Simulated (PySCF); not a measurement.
Calculation: B3LYP-D3(BJ)/def2-TZVP // B3LYP-D3(BJ)/def2-SVP in PySCF. All species are isolated molecules in the gas phase. One relaxed conformer stands for a flexible species; it need not be the lowest. B3LYP has the VWN-RPA correlation part, as in Gaussian. Excitations are Tamm–Dancoff values on a coarser integration grid. The basis has no diffuse functions, so Rydberg states are missing or too high.

Reference species (SMILES): `[Sn]([Br])([CH2]C)([Br])[Br]` (C–C–Sn–Br torsion 60°) (neutral, multiplicity 1).

- S1 oscillator strength: 0.000
- HOMO: -8.11 eV
- brightest of the four lowest singlets (TDA): 4.53 eV
- S1 excitation (TDA): 4.24 eV

After one change: the S1 oscillator strength stays essentially unchanged; the HOMO falls by 0.53 eV; the brightest of the four lowest singlets (TDA) drops by 0.45 eV; the S1 excitation (TDA) falls by 0.63 eV.

Name the change that produced these shifts. The new species is one of these.
A. `C[CH2][Sn]([CH2]C)([CH2]C)[CH2]C`
B. `[Br][Sn]([Br])([Br])[Br]`
C. `C[CH2][Sn]([Br])([Br])[CH2]C` (C–C–Sn–Br torsion 165°, Br–Sn–C–C torsion -58°)

B, `[Br][Sn]([Br])([Br])[Br]`
